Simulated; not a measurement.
## Hyperfine shifts in Li2CrPCO7 from spin-polarised DFT

How far does Cr shift the 7Li, 31P and 13C resonances of Li2CrPCO7 at 320 K?

Calculated with an electronic-structure code; DFT, PBEsol+U, plane-wave PAW, default files (PAW set soft_2), collinear spin, scalar-relativistic.

## 1. The structure

The structure is monoclinic, space group P2_1/m (No. 11). The conventional cell has a = 5.022 Å, b = 6.389 Å, c = 8.477 Å, α = 90.00°, β = 93.63°, γ = 90.00°. Nearest to Cr lie 6 O at 1.98 to 2.03 Å. P has 4 O at 1.54 to 1.56 Å nearest. Nearest to O lie 1 P at 1.54 Å and 1 Cr at 1.98 Å and 1 Li at 2.13 Å. Nearest to O lie 1 C at 1.25 Å and 2 Li at 2.02 Å. O has 1 P at 1.55 Å and 1 Cr at 2.00 Å nearest. Nearest to O lie 1 P at 1.56 Å and 1 Cr at 1.99 Å and 2 Li at 2.26 Å. Farther neighbours and most contacts between anions are not listed.

The cell is a computed entry of the Materials Project; it need not be the form that is stable at ambient conditions. The atoms were relaxed beforehand at this level of theory at fixed cell, with all moments parallel.

## 2. Saturated spin state

With all Cr moments parallel, the spin density at each nucleus is that of the fully magnetised paramagnet. A Hubbard U holds the open shell closer to the ion than the plain functional does, which changes how much spin reaches the ligands.

input.yaml

```yaml
crystal:
  lattice:
    - [5.022175549, 0.0, 0.0]
    - [0.0, 6.389119, 0.0]
    - [-0.5365696414, 0.0, 8.4603121073]
  atoms:
    - { symbol: Cr, position: [0.7902055186, 0.75, 0.1553051008], spin: 3.0 }
    - { symbol: Cr, position: [0.2097944814, 0.25, 0.8446948992], spin: 3.0 }
    - { symbol: P, position: [0.7248629493, 0.25, 0.0790457773] }
    - { symbol: P, position: [0.2751370507, 0.75, 0.9209542227] }
    - { symbol: O, position: [0.1743940384, 0.9426977372, 0.8251336224] }
    - { symbol: O, position: [0.1743940384, 0.5573022628, 0.8251336224] }
    - { symbol: O, position: [0.8256059616, 0.4426977372, 0.1748663776] }
    - { symbol: O, position: [0.8256059616, 0.0573022628, 0.1748663776] }
    - { symbol: O, position: [0.7038491189, 0.75, 0.5830683007] }
    - { symbol: O, position: [0.2961508811, 0.25, 0.4169316993] }
    - { symbol: O, position: [0.4154406198, 0.25, 0.0547977464] }
    - { symbol: O, position: [0.5845593802, 0.75, 0.9452022536] }
    - { symbol: O, position: [0.1615076933, 0.75, 0.0874811285] }
    - { symbol: O, position: [0.8384923067, 0.25, 0.9125188715] }
    - { symbol: O, position: [0.4695707431, 0.25, 0.6706404115] }
    - { symbol: O, position: [0.5304292569, 0.75, 0.3293595885] }
    - { symbol: O, position: [0.9626856891, 0.75, 0.3744352184] }
    - { symbol: O, position: [0.0373143109, 0.25, 0.6255647816] }
    - { symbol: C, position: [0.7305053035, 0.75, 0.4372408518] }
    - { symbol: C, position: [0.2694946965, 0.25, 0.5627591482] }
    - { symbol: Li, position: [0.2161438086, 0.500927492, 0.2767027242] }
    - { symbol: Li, position: [0.7838561914, 0.499072508, 0.7232972758] }
    - { symbol: Li, position: [0.7838561914, 0.000927492, 0.7232972758] }
    - { symbol: Li, position: [0.2161438086, 0.999072508, 0.2767027242] }
magnetization:
  spin_polarized: true
kpoints:
  mp_grid: { grid: [4, 3, 3] }
scf:
  lower_state_search: "off"
  occupations: { method: fermi_dirac, width: 0.02 }
hamiltonian:
  xc: pbesol
  hubbard: [{ species: Cr, l: d, u_eff: 3.7 }]
output:
  efg:
    contact_densities: true
    quadrupole_moments_barn: { Cr: -0.15, O: -0.02558, Li: -0.0401 }
  forces: false
  write_density: true
  write_potential: true
  elf: true
  volumetric_format: npy
```

Run with:

```bash
dft run input.yaml --threads 8 --pin off --max-ram 16384MiB --backend cpu --events-out ev --progress --plain --runs-dir out
```

Numbers of over 12 decimals in the logs are rounded to 6 here.

Output:

```text
[a pick of lines, long numbers rounded; other set-up, energy and force rows are left out]
Functional definition: PBEsol
Crystal: 24 atoms, lattice volume = 271.468 Å³
Basis set: ecut = 420 eV, 5295 PW (Γ)
Symmetry: 4 space group operations
Magnetic group: BNS 11.50 (UNI 57), of the structure as read, at distance tolerance 6.5e-5 Å
k-points: 14 of 36
Functional: x = pbesol(κ = 0.804, μ = 0.123457), c = pbesol(β = 0.046)
SCF iter   1: F=—  HF=-17353.316335 eV  |F-HF|=—  |Δ(HF+E_count)|=         —  Δρ=1.01e-1 (↑1.01e-1 ↓4.39e-2)  dr2=7.58e1  dr2_m=4.19e0  M=7.330 μB ∫|m|=8.404 μB  β_m=0.30  ethr=3.10e-3  ⟨swp⟩=6.8  Hψ=12328  notcnv=0  defer=82
preconditioner: auto → Kerker (q_TF=auto, 2.449 Å⁻¹)  [metal: Δε(μ)=0.013 eV  Ē_g=15.035 eV  σ=0.020 eV  W_gap=0.16  n_scr=64 (ndim 8)  ℏωp=24.5 eV  f_vac=0.047  D(μ)=17.11/eV (n_scr^D=184)]
SCF iter   2: F=—  HF=-17346.399866 eV  |F-HF|=—  |Δ(HF+E_count)|=    6.92e0  Δρ=3.57e-2 (↑3.47e-2 ↓3.57e-2)  dr2=1.34e1  dr2_m=5.90e-1  M=6.000 μB ∫|m|=7.469 μB  β_m=0.30  ethr=3.10e-3  ⟨swp⟩=3.4  Hψ=5556  notcnv=0  defer=548
preconditioner: auto → Resta (q_TF=auto, 2.449 Å⁻¹)  ε∞=3.6  [insulator: Δε(μ)=1.513 eV  Ē_g=15.329 eV  σ=0.020 eV  W_gap=1.00  n_scr=64 (ndim 8)  ℏωp=24.5 eV  f_vac=0.042  D(μ)=0.00/eV (n_scr^D=0)  ε∞_Penn≈3.6]
SCF iter   3: F=—  HF=-17344.949552 eV  |F-HF|=—  |Δ(HF+E_count)|=    1.45e0  Δρ=2.21e-2 (↑2.21e-2 ↓1.96e-2)  dr2=4.80e0  dr2_m=2.96e-1  M=6.000 μB ∫|m|=7.414 μB  β_m=0.30  ethr=3.10e-3  ⟨swp⟩=2.5  Hψ=4624  notcnv=0  defer=599
SCF iter   4: F=—  HF=-17344.852916 eV  |F-HF|=—  |Δ(HF+E_count)|=   9.66e-2  Δρ=1.60e-2 (↑1.60e-2 ↓1.50e-2)  dr2=2.22e0  dr2_m=1.09e-1  M=6.000 μB ∫|m|=7.206 μB  β_m=0.65  ethr=3.10e-3  ⟨swp⟩=2.2  Hψ=2537  notcnv=0  defer=603
SCF iter   5: F=—  HF=-17345.321211 eV  |F-HF|=—  |Δ(HF+E_count)|=   4.68e-1  Δρ=9.87e-3 (↑9.87e-3 ↓6.07e-3)  dr2=7.19e-1  dr2_m=1.78e-2  M=6.000 μB ∫|m|=6.986 μB  β_m=0.57  ethr=1.57e-3  ⟨swp⟩=3.2  Hψ=5153  notcnv=0  defer=581
SCF iter   6: F=—  HF=-17345.197377 eV  |F-HF|=—  |Δ(HF+E_count)|=   1.24e-1  Δρ=4.17e-3 (↑4.17e-3 ↓1.51e-3)  dr2=1.03e-1  dr2_m=8.21e-3  M=6.000 μB ∫|m|=6.792 μB  β_m=0.61  ethr=5.06e-4  ⟨swp⟩=3.6  Hψ=4860  notcnv=0  defer=570
SCF iter   7: F=—  HF=-17345.202151 eV  |F-HF|=—  |Δ(HF+E_count)|=   4.77e-3  Δρ=1.41e-3 (↑1.08e-3 ↓1.41e-3)  dr2=1.23e-2  dr2_m=1.57e-3  M=6.000 μB ∫|m|=6.754 μB  β_m=0.68  ethr=7.25e-5  ⟨swp⟩=3.2  Hψ=4511  notcnv=0  defer=576
SCF iter   8: F=—  HF=-17345.211748 eV  |F-HF|=—  |Δ(HF+E_count)|=   9.60e-3  Δρ=5.23e-4 (↑4.59e-4 ↓5.23e-4)  dr2=2.96e-3  dr2_m=1.72e-4  M=6.000 μB ∫|m|=6.721 μB  β_m=0.81  ethr=8.69e-6  ⟨swp⟩=2.8  Hψ=3952  notcnv=0  defer=573
SCF iter   9: F=—  HF=-17345.214758 eV  |F-HF|=—  |Δ(HF+E_count)|=   3.01e-3  Δρ=3.21e-4 (↑3.01e-4 ↓3.21e-4)  dr2=8.14e-4  dr2_m=3.59e-6  M=6.000 μB ∫|m|=6.703 μB  β_m=0.73  ethr=2.08e-6  ⟨swp⟩=2.4  Hψ=4172  notcnv=0  defer=566
SCF iter  10: F=—  HF=-17345.214965 eV  |F-HF|=—  |Δ(HF+E_count)|=   2.07e-4  Δρ=6.48e-5 (↑6.48e-5 ↓6.30e-5)  dr2=4.58e-5  dr2_m=8.55e-7  M=6.000 μB ∫|m|=6.698 μB  β_m=0.78  ethr=5.73e-7  ⟨swp⟩=2.0  Hψ=3867  notcnv=0  defer=566
SCF iter  11: F=—  HF=-17345.214974 eV  |F-HF|=—  |Δ(HF+E_count)|=   9.46e-6  Δρ=3.88e-5 (↑3.04e-5 ↓3.88e-5)  dr2=1.08e-5  dr2_m=4.20e-7  M=6.000 μB ∫|m|=6.699 μB  β_m=0.84  ethr=3.22e-8  ⟨swp⟩=2.0  Hψ=3891  notcnv=0  defer=566
SCF iter  12: F=—  HF=-17345.214994 eV  |F-HF|=—  |Δ(HF+E_count)|=   1.91e-5  Δρ=1.63e-5 (↑1.63e-5 ↓1.61e-5)  dr2=2.51e-6  dr2_m=8.31e-8  M=6.000 μB ∫|m|=6.699 μB  β_m=0.85  ethr=7.62e-9  ⟨swp⟩=2.0  Hψ=3650  notcnv=0  defer=566
SCF iter  13: F=—  HF=-17345.214996 eV  |F-HF|=—  |Δ(HF+E_count)|=   2.78e-6  Δρ=1.30e-5 (↑1.30e-5 ↓1.00e-5)  dr2=1.07e-6  dr2_m=2.83e-8  M=6.000 μB ∫|m|=6.699 μB  β_m=0.72  ethr=1.77e-9  ⟨swp⟩=2.1  Hψ=3783  notcnv=0  defer=566
SCF iter  14: F=-17345.214996 eV  HF=-17345.214996 eV  |F-HF|=3.54e-8  |Δ(HF+E_count)|=   5.60e-8  Δρ=3.09e-6 (↑3.09e-6 ↓1.47e-6)  dr2=3.96e-8  dr2_m=5.87e-9  M=6.000 μB ∫|m|=6.699 μB  ethr=7.04e-11  ⟨swp⟩=16.4  Hψ=17491  notcnv=0
SCF 1 converged in 14 iterations: F = -17345.214996 eV  dr2 = 3.96e-8
SCF converged after 14 iterations
Magnetization: 6.0000 μB (74.0000 up, 68.0000 down)
Absolute magnetization: 6.7161 μB (∫|ρ↑−ρ↓|, with the PAW one-centre terms)
Per-site moments (μB) at R_I (Å): [(2.473692, 0.815695), (2.473692, 0.815695), (0.00568297, 0.636316), (0.00568297, 0.636316), (-0.00997558, 0.636316), (-0.00997558, 0.636316), (-0.00997558, 0.636316), (-0.00997558, 0.636316), (-0.00359656, 0.516387), (-0.00359656, 0.516387), (-0.00342516, 0.641255), (-0.00342516, 0.641255), (-0.00774447, 0.641771), (-0.00774447, 0.641771), (-0.023276, 0.542515), (-0.023276, 0.542515), (-0.029516, 0.541262), (-0.029516, 0.541262), (0.00547939, 0.516387), (0.00547939, 0.516387), (0.000603168, 0.833660), (0.000603168, 0.833660), (0.000603168, 0.833660), (0.000603168, 0.833660)]
Free energy (F): -17345.214996 eV
Fermi energy:    5.139349 eV
--- PAW observables at the nuclei: V_zz in 10²¹ V/m², potentials from the cell's mean, atoms counted from 1 ---
  atom   1  Cr V_zz =    +1.078323   η = 0.2684   by run symmetry: allowed   C_q = -3.9111 MHz
[...]
atom   6  O  V_zz =    +9.667902   η = 0.3833   by run symmetry: allowed   C_q = -5.9798 MHz
            electrostatic potential = -618.914170 V   contact ρ = 2142.018461 e/Å³   contact ρ_s (e/Å³): all electrons -0.135560, valence -0.151571
  atom   7  O  V_zz =    +9.667902   η = 0.3833   by run symmetry: allowed   C_q = -5.9798 MHz
            electrostatic potential = -618.914170 V   contact ρ = 2142.018461 e/Å³   contact ρ_s (e/Å³): all electrons -0.135560, valence -0.151571
  atom   8  O  V_zz =    +9.667902   η = 0.3833   by run symmetry: allowed   C_q = -5.9798 MHz
            electrostatic potential = -618.914170 V   contact ρ = 2142.018461 e/Å³   contact ρ_s (e/Å³): all electrons -0.135560, valence -0.151571
  atom   9  O  V_zz =   -12.492687   η = 0.7322   by run symmetry: allowed   C_q = +7.7270 MHz
            electrostatic potential = -618.744913 V   contact ρ = 2142.356028 e/Å³   contact ρ_s (e/Å³): all electrons -0.008737, valence -0.018151
  atom  10  O  V_zz =   -12.492687   η = 0.7322   by run symmetry: allowed   C_q = +7.7270 MHz
            electrostatic potential = -618.744913 V   contact ρ = 2142.356028 e/Å³   contact ρ_s (e/Å³): all electrons -0.008737, valence -0.018151
  atom  11  O  V_zz =    +8.959311   η = 0.4749   by run symmetry: allowed   C_q = -5.5415 MHz
            electrostatic potential = -618.773444 V   contact ρ = 2142.577176 e/Å³   contact ρ_s (e/Å³): all electrons -0.101226, valence -0.103677
  atom  12  O  V_zz =    +8.959311   η = 0.4749   by run symmetry: allowed   C_q = -5.5415 MHz
            electrostatic potential = -618.773444 V   contact ρ = 2142.577176 e/Å³   contact ρ_s (e/Å³): all electrons -0.101226, valence -0.103677
  atom  13  O  V_zz =    +8.997936   η = 0.4320   by run symmetry: allowed   C_q = -5.5654 MHz
            electrostatic potential = -618.783028 V   contact ρ = 2142.234335 e/Å³   contact ρ_s (e/Å³): all electrons +0.076830, valence +0.057017
  atom  14  O  V_zz =    +8.997936   η = 0.4320   by run symmetry: allowed   C_q = -5.5654 MHz
            electrostatic potential = -618.783028 V   contact ρ = 2142.234335 e/Å³   contact ρ_s (e/Å³): all electrons +0.076830, valence +0.057017
  atom  15  O  V_zz =   +10.093215   η = 0.1718   by run symmetry: allowed   C_q = -6.2429 MHz
            electrostatic potential = -618.270312 V   contact ρ = 2143.477054 e/Å³   contact ρ_s (e/Å³): all electrons -0.054010, valence -0.112049
  atom  16  O  V_zz =   +10.093215   η = 0.1718   by run symmetry: allowed   C_q = -6.2429 MHz
            electrostatic potential = -618.270312 V   contact ρ = 2143.477054 e/Å³   contact ρ_s (e/Å³): all electrons -0.054010, valence -0.112049
  atom  17  O  V_zz =   +10.155799   η = 0.1143   by run symmetry: allowed   C_q = -6.2816 MHz
            electrostatic potential = -618.293667 V   contact ρ = 2143.427189 e/Å³   contact ρ_s (e/Å³): all electrons -0.013528, valence -0.090501
  atom  18  O  V_zz =   +10.155799   η = 0.1143   by run symmetry: allowed   C_q = -6.2816 MHz
            electrostatic potential = -618.293667 V   contact ρ = 2143.427189 e/Å³   contact ρ_s (e/Å³): all electrons -0.013528, valence -0.090501
  atom  19  C  V_zz =    +2.508659   η = 0.3544   by run symmetry: allowed
            electrostatic potential = -407.638604 V   contact ρ = 860.147643 e/Å³   contact ρ_s (e/Å³): all electrons +0.122482, valence +0.131412
  atom  20  C  V_zz =    +2.508659   η = 0.3544   by run symmetry: allowed
            electrostatic potential = -407.638604 V   contact ρ = 860.147643 e/Å³   contact ρ_s (e/Å³): all electrons +0.122482, valence +0.131412
  atom  21  Li V_zz =    +0.131421   η = 0.4244   by run symmetry: allowed   C_q = -0.1274 MHz
            electrostatic potential = -166.511681 V   contact ρ = 92.815436 e/Å³   contact ρ_s (e/Å³): all electrons +0.003258, valence +0.003141
  atom  22  Li V_zz =    +0.131421   η = 0.4244   by run symmetry: allowed   C_q = -0.1274 MHz
            electrostatic potential = -166.511681 V   contact ρ = 92.815436 e/Å³   contact ρ_s (e/Å³): all electrons +0.003258, valence +0.003141
  atom  23  Li V_zz =    +0.131421   η = 0.4244   by run symmetry: allowed   C_q = -0.1274 MHz
            electrostatic potential = -166.511681 V   contact ρ = 92.815436 e/Å³   contact ρ_s (e/Å³): all electrons +0.003258, valence +0.003141
  atom  24  Li V_zz =    +0.131421   η = 0.4244   by run symmetry: allowed   C_q = -0.1274 MHz
            electrostatic potential = -166.511681 V   contact ρ = 92.815436 e/Å³   contact ρ_s (e/Å³): all electrons +0.003258, valence +0.003141
--- Band table (eV; the first three rows and the last of 28) ---
  k-point 0 ↑: bands = ["-68.3433", "-68.3432", "-39.8136", "-39.8135", "-39.7881", "-39.7879", "-39.7732", "-39.7731", "-39.3181", "-39.3175", "-39.3131", "-39.3128", "-18.2675", "-18.2222", "-16.8756", "-16.6055", "-15.3816", "-15.3411", "-14.7547", "-14.7352", "-14.4580", "-14.2227", "-14.1706", "-14.1439", "-14.1404", "-14.0857", "-5.0843", "-4.5436", "-4.1419", "-4.1105", "-2.9000", "-2.8644", "-2.7894", "-2.749 [...]
  k-point 1 ↑: bands = ["-68.3433", "-68.3433", "-39.8136", "-39.8135", "-39.7881", "-39.7879", "-39.7732", "-39.7731", "-39.3179", "-39.3176", "-39.3132", "-39.3128", "-18.2636", "-18.2250", "-16.8810", "-16.6044", "-15.3693", "-15.3459", "-14.7539", "-14.7357", "-14.4616", "-14.2230", "-14.1717", "-14.1438", "-14.1402", "-14.0859", "-5.0847", "-4.5024", "-4.1629", "-4.1250", "-2.9118", "-2.8682", "-2.7852", "-2.704 [...]
  k-point 2 ↑: bands = ["-68.3433", "-68.3433", "-39.8136", "-39.8136", "-39.7881", "-39.7880", "-39.7731", "-39.7731", "-39.3169", "-39.3163", "-39.3143", "-39.3140", "-18.2551", "-18.2325", "-16.7972", "-16.6586", "-15.3780", "-15.3556", "-14.7499", "-14.7405", "-14.4299", "-14.2916", "-14.1646", "-14.1485", "-14.1347", "-14.1252", "-4.8917", "-4.6338", "-4.0992", "-4.0931", "-2.8074", "-2.7967", "-2.7683", "-2.702 [...]
  k-point 13 ↓: bands = ["-65.2812", "-65.2812", "-39.3154", "-39.3152", "-39.3122", "-39.3120", "-36.8402", "-36.8401", "-36.8059", "-36.8058", "-36.7246", "-36.7245", "-18.2151", "-18.2135", "-16.6633", "-16.6624", "-15.3564", "-15.3531", "-14.8808", "-14.8726", "-14.3700", "-14.3471", "-14.2605", "-14.2438", "-14.0678", "-14.0659", "-4.4678", "-4.1867", "-4.0150", "-3.9325", "-3.0747", "-2.9634", "-2.3542", "-2.33 [...]
Occupation matrices written to <dir>
```

Wall time 11 s (8 threads of Intel Xeon Platinum 8488C (Sapphire Rapids), shared host); peak memory 1.9 GiB; 77 s of CPU time.

The cell holds 6.00 μB on 2 Cr, so S = 1.50. The contact field is B = (2μ₀/3) μB ρ_s, 7.769 T for 1 e/Å³, and A_iso = γB/(2πS) sums over all ions. The valence part leaves out the polarisation of the shells that the files keep in the core (H has none; for Li and Na most or all inner electrons count as valence):

| site | atom | atoms in cell | links to Cr | field (T) | valence part (T) | A_iso (MHz) |
| --- | --- | --- | --- | --- | --- | --- |
| Li | 21 | 4 | 2 Cr through links of 82 to 86° (3) and 109° (1) | 0.0253 | 0.0244 | 0.279 |
| P | 3 | 2 | 4 Cr through links of 125 to 132° (2) and 136° (2) | 3.37 | 3.30 | 38.7 |
| C | 19 | 2 | 1 Cr through links of 90° (2) | 0.952 | 1.02 | 6.79 |
| O(1) | 5 | 4 | bonded to 1 Cr at 1.98 Å | -1.05 | -1.18 | 4.05 |
| O(2) | 9 | 2 | no Cr within 3.2 Å | -0.0679 | -0.141 | 0.261 |
| O(3) | 11 | 2 | bonded to 1 Cr at 2.00 Å | -0.786 | -0.806 | 3.03 |
| O(4) | 13 | 2 | bonded to 1 Cr at 1.99 Å | 0.597 | 0.443 | -2.30 |
| O(5) | 15 | 2 | bonded to 1 Cr at 2.03 Å | -0.420 | -0.871 | 1.62 |
| O(6) | 17 | 2 | bonded to 1 Cr at 2.00 Å | -0.105 | -0.703 | 0.405 |

Spin density in the ac plane at fractional y = 0.250, with atoms of Cr and P and O and C within 0.2 Å of it.

Values in e/Å³, 23 rows by 14 columns, each cell a mean:
```
 0.0  0.0  0.1  0.1  0.0  0.0  0.0  0.0  0.0  0.0  0.0  0.0  0.0  0.0
 0.0  0.1  0.5  0.5  0.1  0.1  0.0  0.0  0.0  0.0  0.0  0.0 -0.1  0.0
 0.0  0.3  1.9  2.5  1.1  0.3  0.1  0.0  0.0  0.0  0.0  0.0  0.0  0.0
 0.1  0.9  3.0  3.7  1.4  0.3  0.1  0.0  0.0  0.0  0.0  0.0  0.0  0.0
 0.1  0.4  1.2  1.6  0.4  0.0  0.0  0.0  0.0  0.0  0.0  0.0  0.0  0.0
 0.0  0.0  0.1  0.3  0.1  0.0  0.0  0.0  0.0  0.0  0.0  0.0  0.0  0.0
 0.0  0.0  0.0  0.0  0.0  0.0 -0.1  0.0  0.0  0.0  0.0  0.0  0.0  0.0
-0.1 -0.1  0.0  0.0  0.0  0.0 -0.1  0.0  0.0  0.0  0.0  0.0  0.0  0.0
-0.1  0.0  0.0  0.0  0.0  0.0  0.0  0.0  0.0  0.0  0.0  0.0  0.0  0.0
-0.1  0.0  0.0  0.0  0.0  0.0  0.0  0.0  0.0  0.0  0.0  0.0  0.0  0.0
 0.0  0.0  0.0  0.0  0.0  0.0  0.0  0.0  0.0  0.0  0.0  0.0  0.0  0.0
 0.0  0.0  0.0  0.0  0.0  0.0  0.0  0.0  0.0  0.0  0.0  0.0  0.0  0.0
 0.0  0.0  0.0  0.0  0.0  0.0  0.0  0.0  0.0  0.0  0.0  0.0  0.0  0.0
 0.0  0.0  0.0  0.0  0.0  0.0  0.0  0.0  0.0  0.0  0.0  0.0  0.0  0.0
 0.0  0.0  0.0  0.0  0.0  0.0  0.0  0.0  0.0  0.0  0.0  0.0  0.0  0.0
 0.0  0.0  0.0  0.0  0.0  0.0  0.0  0.0  0.0  0.0  0.0  0.0  0.0  0.0
 0.0  0.0  0.0  0.0  0.0  0.0  0.0  0.0  0.0  0.0  0.0  0.0  0.0  0.0
 0.0  0.0  0.0  0.0  0.0  0.0  0.0  0.0  0.0  0.0  0.0  0.0  0.0  0.0
 0.0  0.0  0.0  0.0  0.0  0.0  0.0  0.0  0.0  0.0  0.0  0.0  0.0  0.0
 0.0  0.0  0.0  0.0  0.0  0.0  0.0  0.0  0.0  0.0  0.0  0.0  0.0  0.0
 0.0  0.0  0.0  0.0  0.0  0.0  0.0  0.0  0.0  0.0  0.0  0.0  0.0  0.0
 0.0  0.0  0.0  0.0  0.0  0.0  0.0  0.0  0.0  0.0  0.0  0.0  0.0  0.0
 0.0  0.0  0.0  0.0  0.0 -0.1 -0.1  0.0  0.0  0.0  0.0  0.0  0.0  0.0
```
Columns run along a (5.0 Å), rows up along c (8.5 Å). Atoms in or near the plane, at fractional coordinates: Cr at (0.21, 0.84), P at (0.72, 0.08), O at (0.30, 0.42), O at (0.42, 0.05), O at (0.84, 0.91), O at (0.47, 0.67), O at (0.04, 0.63), C at (0.27, 0.56).

(Continued in part 2 of 2.)

[Logs are printed without paths, hosts, clocks, repeated set-up lines and the standing remarks that a program may print on its own settings, such as how far it seeks lower states.]

[Hosts, paths, dates, database ids (printed as entryN), source tags and the programs' standing remarks are cut or masked in the printed files.]
